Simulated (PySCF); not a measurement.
Gas-phase reaction: P4 + 3 O2 + 2 H2O ⇌ 4 HPO2

Computed with PySCF (xtb for GFN2) and rigid-rotor harmonic-oscillator thermochemistry at 1 bar. † marks an energy on the PBE0/def2-TZVP geometry and frequencies; other levels use their own. Open shells (unrestricted): O2 (multiplicity 3); the rest are closed-shell singlets. GFN2 has no spin-polarisation term. HPO2: computed as isolated molecules; such fragments, hydroxides, amides, oligomers or adducts are transient or little studied in the gas. The harmonic model lacks anharmonicity and excited electronic states, which grow with temperature; levels with a mode under 35 cm⁻¹ are left out. Internal rotation in HPO2 is treated as a harmonic vibration of one conformer, which makes the entropy rough.

ΔH° and ΔS° at 298 K: GFN2-xTB -2354 kJ, -224 J/K; HF/def2-TZVP† -1251 kJ, -224 J/K; M06-2X/def2-TZVP† -1365 kJ, -224 J/K; PBE/def2-TZVP† -1258 kJ, -224 J/K; PBE0/def2-QZVP† -1274 kJ, -224 J/K; PBE0/def2-SVP† -1067 kJ, -224 J/K.

With the heat capacities included, give log10 K (1 bar) at 600, 800, 1600, 2000, 2500 K from GFN2-xTB, HF/def2-TZVP†, M06-2X/def2-TZVP†, PBE/def2-TZVP†, PBE0/def2-QZVP†, PBE0/def2-SVP†.


| T (K) | GFN2-xTB | HF/def2-TZVP† | M06-2X/def2-TZVP† | PBE/def2-TZVP† | PBE0/def2-QZVP† | PBE0/def2-SVP† |
|---|---|---|---|---|---|---|
| 600 | 193.2 | 97.1 | 107.0 | 97.7 | 99.1 | 81.1 |
| 800 | 141.9 | 69.9 | 77.3 | 70.3 | 71.4 | 57.9 |
| 1600 | 65.3 | 29.3 | 33.0 | 29.5 | 30.0 | 23.3 |
| 2000 | 50.1 | 21.2 | 24.2 | 21.4 | 21.9 | 16.4 |
| 2500 | 38.0 | 14.9 | 17.2 | 15.0 | 15.4 | 11.0 |
